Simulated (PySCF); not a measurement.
Gas-phase reaction: 3 TiOCl2 + H2O ⇌ 2 TiCl3OH + TiO2

Energies from PySCF, thermal terms from the rigid-rotor harmonic-oscillator model, ideal gas at 1 bar. † marks an energy on the PBE0/def2-TZVP geometry and frequencies; other levels use their own. MP2 freezes the core. 6-31G* has spherical d functions here. All species are closed-shell singlets. TiCl3OH: computed as isolated molecules; such fragments, hydroxides, amides, oligomers or adducts are transient or little studied in the gas. MP2 isn't extrapolated to the basis-set limit. Warning, point group unlike the PBE0 one: TiCl3OH (HF/6-31G*).

```
level              ΔH°(298 K), kJ
-----------------  --------------
BLYP/def2-TZVP†              -107
HF/6-31G*                      17
HF/def2-TZVP†                 -31
M06-2X/def2-TZVP†             -99
MP2/def2-SVP†          (withheld)
MP2/def2-TZVPP†        (withheld)
PBE/def2-TZVP†         (withheld)
PBE0/def2-TZVP         (withheld)
```

Task: Complete the blanks.

Result: 
- MP2/def2-SVP†, ΔH°(298 K), kJ: 32
- MP2/def2-TZVPP†, ΔH°(298 K), kJ: 17
- PBE/def2-TZVP†, ΔH°(298 K), kJ: -117
- PBE0/def2-TZVP, ΔH°(298 K), kJ: -96
